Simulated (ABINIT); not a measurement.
**Worked example: self-consistent single point of Mg2Sn (Fm-3m, 3 atoms in the cell) in ABINIT**

Method: PBE, norm-conserving pseudopotentials (PseudoDojo nc-sr-05 PBE standard) (plane waves; ABINIT 10.0.3).

This input was run:

```
# Mg2Sn, PseudoDojo nc-sr-05 PBE standard
pp_dirpath "./"
pseudos "Mg.upf, Sn.upf"
acell 4.7444093159 4.7444093159 4.7444093159 Angstrom
rprim
        -0.0000000000    0.7071067812    0.7071067812
         0.7071067812   -0.0000000000    0.7071067812
         0.7071067812    0.7071067812   -0.0000000000
natom 3
ntypat 2
znucl 12 50
typat 1 1 2
xred
         0.2500000000    0.2500000000    0.2500000000
         0.7500000000    0.7500000000    0.7500000000
         0.0000000000    0.0000000000    0.0000000000
ecut 42
ixc 11
occopt 6
tsmear 0.05 eV
nband 23
kptopt 1
ngkpt 5 5 5
nshiftk 1
shiftk 0.5 0.5 0.5
chksymbreak 0
nstep 80
tolvrs 1.0e-11
prtwf 0
prtden 0
enunit 1
```

The program printed (abridged):

```
 Symmetries : space group Fm -3 m (#225); Bravais cF (face-center cubic)

 -outvars: echo values of preprocessed input variables --------
            acell      8.9656342694E+00  8.9656342694E+00  8.9656342694E+00 Bohr
      chksymbreak           0
             ecut      4.20000000E+01 Hartree
           enunit           1
              ixc          11
         kptrlatt        5    0    0      0    5    0      0    0    5
          kptrlen      4.48281713E+01
            natom           3
            nband          23
            ngfft          54      54      54
             nkpt          19
            nstep          80
             nsym          48
           ntypat           2
           occopt           6
            rprim     -0.0000000000E+00  7.0710678120E-01  7.0710678120E-01
                       7.0710678120E-01 -0.0000000000E+00  7.0710678120E-01
                       7.0710678120E-01  7.0710678120E-01 -0.0000000000E+00
           shiftk      5.00000000E-01  5.00000000E-01  5.00000000E-01
          spgroup         225
           tolvrs      1.00000000E-11
           tsmear      1.83746627E-03 Hartree
            typat      1  1  2
             xred      2.5000000000E-01  2.5000000000E-01  2.5000000000E-01
                       7.5000000000E-01  7.5000000000E-01  7.5000000000E-01
                       0.0000000000E+00  0.0000000000E+00  0.0000000000E+00
            znucl       12.00000   50.00000

== DATASET  1 ==================================================================

 Exchange-correlation functional for the present dataset will be:
  GGA: Perdew-Burke-Ernzerhof functional - ixc=11
 Citation for XC functional:
  J.P.Perdew, K.Burke, M.Ernzerhof, PRL 77, 3865 (1996)

 Real(R)+Recip(G) space primitive vectors, cartesian coordinates (Bohr,Bohr^-1):
 R(1)=  0.0000000  6.3396608  6.3396608  G(1)= -0.0788686  0.0788686  0.0788686
 R(2)=  6.3396608  0.0000000  6.3396608  G(2)=  0.0788686 -0.0788686  0.0788686
 R(3)=  6.3396608  6.3396608  0.0000000  G(3)=  0.0788686  0.0788686 -0.0788686
 Unit cell volume ucvol=  5.0959840E+02 bohr^3
 Angles (23,13,12)=  6.00000000E+01  6.00000000E+01  6.00000000E+01 degrees

 getcut: wavevector=  0.0000  0.0000  0.0000  ngfft=  54  54  54
         ecut(hartree)=     42.000   => boxcut(ratio)=   2.06525

12 -101130 1 -1 1510                          pspcod,pspxc,lmax,lloc,mmax
     nproj     2     2     0     0

12 -101130 3 -1 1640                          pspcod,pspxc,lmax,lloc,mmax
     nproj     2     2     2     2

   2.50398972E+03                                ecore*ucvol(ha*bohr**3)

_setup2: Arith. and geom. avg. npw (full set) are    6624.608    6624.598

--- !BeginCycle
solver: {iscf: 7, nstep: 80, nline: 4, wfoptalg: 0, }
tolerances: {tolvrs: 1.00E-11, }
...

     iter   Etot(hartree)      deltaE(h)  residm     vres2
 ETOT  1  -197.09341233834    -1.971E+02 5.623E-01 6.674E+01
 ETOT  2  -197.64751472289    -5.541E-01 1.006E-02 2.101E+01
 ETOT  3  -197.64963810643    -2.123E-03 1.672E-03 6.980E-01
 ETOT  4  -197.64978141445    -1.433E-04 7.109E-04 2.231E-02
 ETOT  5  -197.64978283828    -1.424E-06 2.927E-04 1.930E-03
 ETOT  6  -197.64978300407    -1.658E-07 1.280E-04 1.566E-04
 ETOT  7  -197.64978301085    -6.783E-09 4.624E-05 3.016E-05
 ETOT  8  -197.64978301187    -1.023E-09 1.926E-05 1.270E-06
 ETOT  9  -197.64978301196    -8.697E-11 6.641E-06 3.657E-08
 ETOT 10  -197.64978301197    -6.764E-12 8.257E-06 6.566E-11
 ETOT 11  -197.64978301197     3.496E-12 5.851E-06 1.197E-12

 At SCF step   11       vres2   =  1.20E-12 < tolvrs=  1.00E-11 =>converged.

 Cartesian components of stress tensor (hartree/bohr^3)
  sigma(1 1)= -7.19647965E-05  sigma(3 2)=  0.00000000E+00
  sigma(2 2)= -7.19647965E-05  sigma(3 1)=  0.00000000E+00
  sigma(3 3)= -7.19647965E-05  sigma(2 1)=  0.00000000E+00

 ----iterations are completed or convergence reached----

 reduced coordinates (array xred) for    3 atoms
       0.250000000000      0.250000000000      0.250000000000
       0.750000000000      0.750000000000      0.750000000000
       0.000000000000      0.000000000000      0.000000000000
 cartesian forces (eV/Angstrom) at end:
    1     -0.00000000000000    -0.00000000000000    -0.00000000000000
    2     -0.00000000000000    -0.00000000000000    -0.00000000000000
    3     -0.00000000000000    -0.00000000000000    -0.00000000000000
 frms,max,avg= 0.0000000E+00 0.0000000E+00   0.000E+00  0.000E+00  0.000E+00 e/A
 length scales=  8.965634269362  8.965634269362  8.965634269362 bohr
              =  4.744409315900  4.744409315900  4.744409315900 angstroms
 Fermi (or HOMO) energy (eV) =   3.47740   Average Vxc (eV)=  -9.07629
 Eigenvalues (   eV  ) for nkpt=  19  k points:
 kpt#   1, nband= 23, wtk=  0.01600, kpt=  0.1000  0.1000  0.1000 (reduced coord)
 -73.13959  -73.13833  -39.91161  -39.91161  -39.91161  -39.90430  -39.90428  -39.90428
 -17.62637  -17.62606  -17.62606  -17.58668  -17.58668   -5.71430    2.48009    3.29491
   3.29491    5.09720    5.79959    5.79959    6.12056    8.18203    8.19401
 prteigrs : prtvol=0 or 1, do not print more k-points.

--- !EnergyTerms
comment             : Components of total free energy in Hartree
kinetic             :  1.14689308174988E+02
hartree             :  6.49451280681300E+01
xc                  : -3.79557166668697E+01
Ewald energy        : -9.79009833458697E+01
psp_core            :  4.91365298670104E+00
local_psp           : -1.71240697732726E+02
non_local_psp       : -7.51004796108300E+01
internal            : -1.97649788126476E+02
'-kT*entropy'       :  5.11451083338940E-06
total_energy        : -1.97649783011965E+02
total_energy_eV     : -5.37832411538429E+03
band_energy         : -3.49631981689973E+01
...

-Cartesian components of stress tensor (GPa)         [Pressure=  2.1173E+00 GPa]
- sigma(1 1)= -2.11727706E+00  sigma(3 2)=  0.00000000E+00
- sigma(2 2)= -2.11727706E+00  sigma(3 1)=  0.00000000E+00
- sigma(3 3)= -2.11727706E+00  sigma(2 1)=  0.00000000E+00

 Calculation completed.
```

The run converged in 11 iterations.

The starting cell comes from a database of computed structures (which also holds hypothetical and non-ambient phases and stackings), without a prior relaxation at this level. Its lattice was rescaled by a random factor within 2.5 % of one.

Cost on one core of a shared machine: roughly 2 min.
